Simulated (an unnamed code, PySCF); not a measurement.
Bond stretch in Br2, singlet.

Computed with: RHF/STO-3G = restricted Hartree-Fock/STO-3G in PySCF 2.14.0; UHF/LANL2DZ = unrestricted Hartree-Fock/LANL2DZ, with its core potentials past Ne in PySCF; UKS-B3LYP/6-31G* = unrestricted B3LYP/6-31G*, spherical d run with PySCF; MRCISD+Q = FIC MRCISD+Q on CASSCF(14,8)/cc-pVTZ, cores with 3d frozen (unnamed code).

Energies relative to the lowest point of each curve near equilibrium, in kcal/mol:

```
R / Å  RHF/STO-3G  UHF/LANL2DZ  UKS-B3LYP/6-31G*
-----  ----------  -----------  ----------------
1.83        120.3        142.6              92.0
1.93         63.4         86.2              49.0
2.01         34.0         55.1              27.1
2.11         12.1         28.8              10.6
2.21          2.0         12.8               2.5
2.28          0.0          6.0               0.2
2.36          1.5          1.5               0.0
2.50         10.9          0.0               3.8
2.69         31.0          5.8              13.1
4.08        144.1         79.2              46.3
7.94        173.4        118.1              47.0
9.13        176.2        121.0              47.1
```

Problem. Estimate the MRCISD+Q values at these points.

Solution. 1.83: 87.7; 1.93: 46.1; 2.01: 25.0; 2.11: 9.4; 2.21: 1.9; 2.28: 0.0; 2.36: 0.1; 2.50: 4.1; 2.69: 13.1; 4.08: 44.8; 7.94: 45.5; 9.13: 45.4 (kcal/mol).

The restricted form behind RHF/STO-3G keeps the bonding electrons paired and can't separate into open-shell fragments. The unrestricted solution behind UKS-B3LYP/6-31G* changes between 3.02 and 3.47 Å, which can leave a kink. The unrestricted determinant behind UKS-B3LYP/6-31G* is spin-contaminated at 2.88 to 9.13 Å (<S²> up to 1.0, against 0.00 for a pure singlet).
